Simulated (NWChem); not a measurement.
Molecule: C$_{2}$H$_{7}$FSi; SMILES C[SiH2]CF

```xyz
11

C     -1.0109     1.5635     0.1221
Si     0.6019     0.6448    -0.1445
C      0.4120    -1.1594     0.4318
F     -0.6517    -1.7390    -0.2384
H     -1.2540     1.6349     1.1934
H     -0.9662     2.5835    -0.2884
H     -1.8293     1.0241    -0.3789
H      0.9694     0.6423    -1.5940
H      1.7253     1.2604     0.6327
H      0.2196    -1.2126     1.5191
H      1.3253    -1.7491     0.2355
```
Atoms are numbered in this order, from 1.

Computed with NWChem. Structure relaxed at the PBE0/def2-SVP level. Level: PBE0/def2-SVP with SMD (1 M gas to 1 M solution), gas-phase geometry. Reactions with the solvent are ignored.

What does the run give for solvent toluene? Quantities: solvation free energy (kcal/mol); cavity-dispersion-structure term (kcal/mol); dipole in solution (D).


```json
{
  "solvation free energy (kcal/mol)": "-1.7",
  "cavity-dispersion-structure term (kcal/mol)": "0.0",
  "dipole in solution (D)": "1.56"
}
```
